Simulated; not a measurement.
# Is TaCuSn in the AlB2 type a stable metal?, part 2 of 3

The plan: relax TaCuSn in the AlB2 type, check its phonons, and, if the lattice is stable, compute its Eliashberg function and ρ(T).

DFT LDA, scalar-relativistic, plane waves, PAW; PAW set soft_1.

So far. Step 2 (Relaxing cell and atoms): The largest force is now zero by symmetry and the largest stress component 0.011 GPa. Step 3 (Relaxation): The largest force is now zero by symmetry and the largest stress component 0.0022 GPa. The relaxed cell has a = 4.383, c = 2.933 Å (conventional setting).

The structure was built from a prototype and need not be the compound's stable phase.

**4. Tight relaxation**

No force is left; the cell is relaxed once more with another smearing and tight thresholds.

input.yaml

```yaml
crystal:
  lattice:
    - [4.3831043201, 0.0, 0.0]
    - [-2.1915521601, 3.7958796887, 0.0]
    - [0.0, 0.0, 2.9332785838]
  atoms:
    - { symbol: Ta, position: [0.0, 0.0, 0.0] }
    - { symbol: Sn, position: [0.3333333333, 0.6666666667, 0.5] }
    - { symbol: Cu, position: [0.6666666667, 0.3333333333, 0.5] }
kpoints:
  mp_grid: { grid: [9, 9, 10] }
hamiltonian:
  xc: lda
  pseudopotentials: { kind: paw, paw: { folder: soft_1 }, xc_functional: pbe }
scf:
  occupations: { method: methfessel_paxton, width: 0.2 }
output:
  forces: true
  stress: true
  eigenvalues: true
relax:
  adjacent_minimum: "off"
  f_tol: 0.001
  max_steps: 60
  cell: { stress_tol: 0.01 }
```

Launch:

```sh
$ dft run input.yaml --threads 4 --pin off --max-ram 12288MiB --backend cpu --events-out ev --progress --plain --runs-dir out
```

Numbers of over 12 decimals in the logs are rounded to 6 here.

The log of the run:

```text
[the first part of the log is left out]
  E_paw        = -14028.962166  (= ΣΔE_a)
  E_vpaw       = -1175.538660  (= ΣTr[D̂ρ^β])
  E_aug_tail   = 0.001222  (compensation charges beyond the density's cutoff)
  E_ewald      = -5841.548925
  E_core_change = 1.133549  (= ΣΔE_core)
  E_smearing   = 0.000782  (= −TS)
  E_closure    = 0.000000  (closes the sum)
  Σ components = -22118.141675   (vs F -22118.141675, Δ=0.00e0)
[...]
--- Stress (GPa, compression-positive) ---
        0.002880      -0.000000      -0.000000
       -0.000000       0.002880      -0.000000
       -0.000000      -0.000000       0.002963
  P = ⅓ Tr σ = 0.0029 GPa (0.029 kbar)
--- Band table (eV; the first three rows and the last of 72) ---
[...]
--- Relaxed structure (4 steps of the walk, 3 accepted, 1 SCFs on fresh bases) ---
[...]
cell:  # Å, volume = 48.7998 Å³
    - [4.383470, 2.88700603236715e-11, 0]
    - [-2.191735, 3.796197, 0]
    - [0, 0, 2.932590]
  atoms:
    - { symbol: Ta, position: [0, 0, 0] }
    - { symbol: Sn, position: [0.333333, 0.666667, 0.5] }
    - { symbol: Cu, position: [0.666667, 0.333333, 0.5] }
```

Run time: 17 s. Hardware: 4 threads of Arm Neoverse V1, shared host; peak memory 0.46 GiB; 65 s of CPU time.

Little changed from the start: no atom moved by 0.005 Å and no cell edge by 0.1 %.

Numbers from this step:

```
pressure : 0.002908 GPa
```

The largest force is now zero by symmetry and the largest stress component 0.0030 GPa, small enough for phonons.

**5. Phonons by linear response: q 2×2×2, k 4×4×6**

Couplings are defined for a stable lattice alone, so phonons come first.

input.yaml

```yaml
crystal:
  lattice:
    - [4.3834703707, 0.0, 0.0]
    - [-2.1917351854, 3.7961966977, 0.0]
    - [0.0, 0.0, 2.932589773]
  atoms:
    - { symbol: Ta, position: [0.0, 0.0, 0.0] }
    - { symbol: Sn, position: [0.3333333333, 0.6666666667, 0.5] }
    - { symbol: Cu, position: [0.6666666667, 0.3333333333, 0.5] }
kpoints:
  mp_grid: { grid: [4, 4, 6] }
hamiltonian:
  xc: lda
  pseudopotentials: { kind: paw, paw: { folder: soft_1 }, xc_functional: pbe }
scf:
  occupations: { method: methfessel_paxton, width: 0.2 }
output:
  eigenvalues: true
phonons:
  method: dfpt
  qmesh: [2, 2, 2]
  temperatures: { t_max: 1000, t_step: 50 }
  qpath:
    path:
      - [[0.0, 0.0, 0.0], [0.5, 0.0, 0.0], [0.33333333, 0.33333333, 0.0], [0.0, 0.0, 0.0], [0.0, 0.0, 0.5], [0.5, 0.0, 0.5], [0.33333333, 0.33333333, 0.5], [0.0, 0.0, 0.5]]
      - [[0.5, 0.0, 0.5], [0.5, 0.0, 0.0]]
      - [[0.33333333, 0.33333333, 0.5], [0.33333333, 0.33333333, 0.0]]
    npoints: 10
```

The log of the run:

```text
Warning: phonons: the dynamical matrix that this run interpolates holds no multipole term above the dipole-dipole one, and a site of this crystal is no centre of inversion, so its interpolated transverse optical and acoustic branches and sound speeds can stay off near Gamma, and the density of states and the thermodynamics with them. What a run solves at a wave vector of phonons.qpoints, Gamma apart, where the deck admits one, is free of this, and under fd what a larger phonons.supercell samples
[...]
Crystal: 3 atoms, lattice volume = 48.800 Å³
Basis set: ecut = 420 eV, 963 PW (Γ), exchange–correlation on 60×60×40 points (8 copies of the dense FFT grid, shifted against one another)
Bands: 28, of which v1, the nominal top of the filled ones, is band 23 counted from 1 (22 counted from 0)
Symmetry: 12 space group operations
k-points: 16 of 96 (time reversal used)
[...]
SCF iter   1: F=—  HF=-22124.573405 eV  |F-HF|=—  |Δ(HF+E_count)|=         —  Δρ=5.44e-1  dr2=1.24e2  ethr=3.10e-3  ⟨swp⟩=5.1  Hψ=1594  notcnv=0
[...]
SCF iter  13: F=-22118.134691 eV  HF=-22118.134691 eV  |F-HF|=1.09e-11  |Δ(HF+E_count)|=  1.82e-11  S|Δr|=    0.00e0  Δρ=4.43e-8  dr2=1.25e-12  ethr=1.00e-12  ⟨swp⟩=6.7  Hψ=2074  notcnv=0
SCF 1 converged in 13 iterations: F = -22118.134691 eV  dr2 = 1.25e-12
[...]
SCF iter   4: F=-22118.134691 eV  HF=-22118.134691 eV  |F-HF|=1.46e-11  |Δ(HF+E_count)|=  3.64e-12  S|Δr|=    0.00e0  Δρ=1.39e-7  dr2=8.33e-12  ethr=1.00e-12  ⟨swp⟩=2.6  Hψ=928  notcnv=0
SCF 2 converged in 4 iterations: F = -22118.134691 eV  dr2 = 8.33e-12
phonons: the bands overlap, so this run is a metal and interpolates without the dipole-dipole term. If the crystal is really an insulator or semiconductor, its LO-TO splitting is missing
NSCF: frozen V_eff on 16 k-points
WARN: eigensolver did not converge (k=8): 1 band(s) unlocked after 20 sweeps at ethr=2.09e-12 eV (storage-precision floor; scheduled 1.00e-12 eV) (lowest unlocked band 27, counted from 0; max residual 1.06e-5 eV among the unlocked bands, 1.06e-5 eV over every band; other slots of this pass that fall short are told together in one closing line; warning suppressed until the next SCF loop or pass starts)
[...]
DFPT response loops at q = (0, 0, 0) (fractional): preconditioner auto → Kerker (q_TF=auto, 2.702 Å⁻¹) (partly filled bands, converged f_vac=0.000); β = 1.00, the filter's whole step (`scf.mixing.beta` (0.50) is not read by the response loops under this deck's `scf.mixing.preconditioner`; to damp them name `kerker` or `kerker_dos`, under which they read `scf.mixing.beta`, and type it under 1.00, their step now; both keys bind the ground state too); Broyden in place of MSR1
[...]
SCF converged after 13 iterations
Stability not checked: this state was not tested for a lower state beside it, because cold or Methfessel-Paxton smearing, or corrected tetrahedra, fill the levels in a way that the test cannot read (fill_not_monotonic; see scf.lower_state_search)
Free energy (F): -22118.134691 eV
[...]
Internal energy: -22118.129938 eV  (E = F + TS)
E sigma→0 (E₀):  -22118.133503 eV
Entropy (-TS):   -0.004753 eV (-1.584 meV/atom)
Fermi energy:    17.630740 eV
[...]
--- Band table (eV; the first three rows and the last of 16) ---
  k-point 0: bands = [... 19 lower, 14.6488, 14.6488, 15.1313, 18.0545, 20.0760, 20.0760, 20.2531, 20.2531, ... 1 higher]
  k-point 1: bands = [... 19 lower, 15.2058, 15.2058, 15.9221, 18.1271, 18.1271, 18.2892, 20.2363, 22.4393, ... 1 higher]
  k-point 2: bands = [... 19 lower, 15.4074, 16.5265, 16.5265, 16.8277, 16.8277, 19.1518, 20.5246, 21.3746, ... 1 higher]
  k-point 15: bands = [... 19 lower, 14.4119, 15.0464, 15.4734, 15.7688, 18.5203, 19.3907, 19.7276, 21.1594, ... 1 higher]
--- Phonons (Γ-DFPT): 6 representative perturbations + reference (Σ response iterations 19) ---
  ASR residual: 6.106e-5 → 0.000e0 eV/Å²; symmetrization residual: 1.200e-5 eV/Å²
  ASR residual per site (eV/Å²): 5.08e-5 6.11e-5 1.02e-5
  Γ frequencies (cm⁻¹): 0.00 0.00 0.00 67.09 122.06 153.24 153.24 228.42 228.42
--- Phonons (arbitrary-q DFPT): 4 irreducible q on the 2×2×2 mesh ---
  q = [0.0000, 0.0000, 0.0000] (star 1, of the zone-centre solve; hermiticity 1.90e-6, symmetrization 2.48e-10): 0.00 0.00 0.00 67.09 122.06 153.24 153.24 228.42 228.42
  q = [0.0000, 0.0000, -0.5000] (star 1, 6 solved perturbations in 132 linear systems a pass and spin channel, the states on 28 of 96 k-point pairs; hermiticity 7.04e-7, symmetrization 3.35e-8): -38.46 117.53 117.53 128.60 133.01 133.01 195.76 222.84 222.84
  q = [0.0000, -0.5000, 0.0000] (star 3, 9 solved perturbations on 28 of 96 k-point pairs; hermiticity 1.21e-6, symmetrization 2.07e-10): 55.30 68.62 83.43 102.13 103.14 103.37 160.54 207.19 241.41
[...]
sum rule: each row above includes the acoustic sum rule's correction from the zone centre's row sums; it moved no ω² by more than (0.37 cm⁻¹)²
  mesh force constants: q→R imaginary residual 2.62e-17; ASR residual 6.106e-5 → 0.000e0 eV/Å²; symmetrization residual 8.882e-15 eV/Å²
  interpolated dispersion: 93 rows × 9 modes
  density of states and harmonic sums: on the 16×16×22 q-mesh, interpolated from the force constants of a 2×2×2 supercell (no non-analytic term)
  largest difference from the sums on the solved wave vectors: F 1.44e-1 eV, S 1.92e-4 and C_V 4.80e-5 eV/K
  zero-point energy: 0.073390 eV/cell   skipped modes (ω ≤ 0): 123, of them read as no rigid motion or as one in doubt: 120 (3.182e-1 modes/cell left out, lowest -44.94 cm⁻¹)   left out of the sums: 3.54e-2 of the cell's modes: C_V's classical limit lies that fraction below 3 k_B per atom; for a crystal, a wire or a layer, F and S can be off by more, and a phonons.interpolated_qmesh denser along its periods is the remedy for the sampling
```

The job ended after 41 s (4 threads; peak memory 0.55 GiB; 2.6 min of CPU time).

This step gave:

- share of imaginary modes in the plain interpolation between solved wavevectors: 0.0351
- highest frequency, solved or plainly interpolated: 241.4 cm⁻¹

Solved on the 2×2×2 mesh alone; all other wavevectors are interpolated. The phonon branches at the labelled points (cm⁻¹):

| point | branch 1 | branch 2 | branch 3 | branch 4 | branch 5 | branch 6 | branch 7 | branch 8 | branch 9 |
| --- | --- | --- | --- | --- | --- | --- | --- | --- | --- |
| Γ | 0 | 0 | 0 | 67 | 122 | 153 | 153 | 228 | 228 |
| halfway | 26 | 49 | 71 | 89 | 116 | 133 | 140 | 223 | 236 |
| M | 55 | 69 | 83 | 102 | 103 | 103 | 160 | 207 | 241 |
| halfway | 60 | 73 | 84 | 96 | 99 | 100 | 172 | 205 | 240 |
| K | 69 | 77 | 86 | 87 | 94 | 95 | 191 | 193 | 238 |
| halfway | 31 | 56 | 72 | 97 | 113 | 127 | 141 | 222 | 236 |
| Γ | 0 | 0 | 0 | 67 | 122 | 153 | 153 | 228 | 228 |
| halfway | 35 | 73 | 73 | 100 | 149 | 149 | 158 | 226 | 226 |
| A | -38 | 118 | 118 | 129 | 133 | 133 | 196 | 223 | 223 |
| halfway | -38 | 100 | 109 | 117 | 135 | 153 | 199 | 216 | 225 |
| L | -44 | 101 | 102 | 103 | 138 | 158 | 202 | 211 | 228 |
| halfway | -44 | 82 | 104 | 122 | 135 | 162 | 198 | 202 | 234 |
| H | -45 | 74 | 105 | 132 | 133 | 168 | 185 | 203 | 238 |
| halfway | -38 | 94 | 113 | 114 | 135 | 156 | 200 | 211 | 228 |
| A | -38 | 118 | 118 | 129 | 133 | 133 | 196 | 223 | 223 |
| jump to L | -44 | 101 | 102 | 103 | 138 | 158 | 202 | 211 | 228 |
| halfway | 42 | 85 | 86 | 106 | 117 | 152 | 169 | 209 | 235 |
| M | 55 | 69 | 83 | 102 | 103 | 103 | 160 | 207 | 241 |
| jump to H | -45 | 74 | 105 | 132 | 133 | 168 | 185 | 203 | 238 |
| halfway | 42 | 75 | 87 | 101 | 118 | 161 | 184 | 190 | 237 |
| K | 69 | 77 | 86 | 87 | 94 | 95 | 191 | 193 | 238 |

The phonon branches as a text plot (rows in cm⁻¹):

```
    235 | **************                ******     **************
    223 |****        *******************      *****
    212 |    ****  **               ****     **   ********
    200 |        *              *******************       *
    188 |         *            *         ***       *      *******
    176 |        * *          *                     *     ***
    164 |     ***   *        *        ********    *  *****   *
    152 |**  *       *  ******     ***        *    ***
    140 | ***         **   *  *** *******   ****  *   *
    128 |   *            **    ****      ***   *** **     *** *
    116 |*****       ****     * *****   *   ******   ***   *** *
    104 |   *****  ***       * *  **************  *********  ****
     92 |       ****        * *        *     *     ***     ***  *
     80 |  * ******** *                 ** **        *****  *****
     68 |********** ******** *            *            *****  ***
     56 | * * ***  *        *                         * **
     44 |  * *      ***    **                        *       *
     32 | * *          *     *
     21 |* *          *** *                         *       *
      9 |**             *
     -3 |                *
    -15 |                     *                    *
    -27 |                      *                           *
    -39 |                       *******************       *
         Γ    M   K      Γ       A     L  H     A|L     M|H     K
```

Lowest modes at the softest wavevector of the mesh. The modes at q = (0.000, 0.500, 0.500) (shares of kinetic energy by element, %) (negative means imaginary):

| mode | frequency (cm⁻¹) | Ta % | Sn % | Cu % |
| --- | --- | --- | --- | --- |
| 1 | -43.6 | 3 | 0 | 97 |
| 2 | 101.1 | 0 | 59 | 41 |
| 3 | 101.9 | 74 | 26 | 0 |
| 4 | 103.1 | 79 | 18 | 3 |
| 5 | 137.8 | 100 | 0 | 0 |
| 6 | 158.5 | 14 | 33 | 53 |

Displacements in mode 1 (-43.6 cm⁻¹), the largest set to 1, in the home cell:
```
Ta1  0.00 -0.10  0.00
Sn2  0.00  0.00 -0.03
Cu3  0.00  0.00 -1.00
```

Displacements in mode 6 (158.5 cm⁻¹), the largest set to 1, in the home cell:
```
Ta1  0.00  0.00 -0.30
Sn2  0.00  0.58  0.00
Cu3  0.00 -1.00  0.00
```

Among the solved wavevectors the lowest mode, translations apart, is -43.6 cm⁻¹, imaginary.

(Continued in part 3 of 3.)

[Logs are printed without paths, hosts, clocks, repeated set-up lines and the standing remarks that a program may print on its own settings, such as how far it seeks lower states.]

[Hosts, paths, dates, database ids (printed as entryN), source tags and the programs' standing remarks are cut or masked in the printed files.]
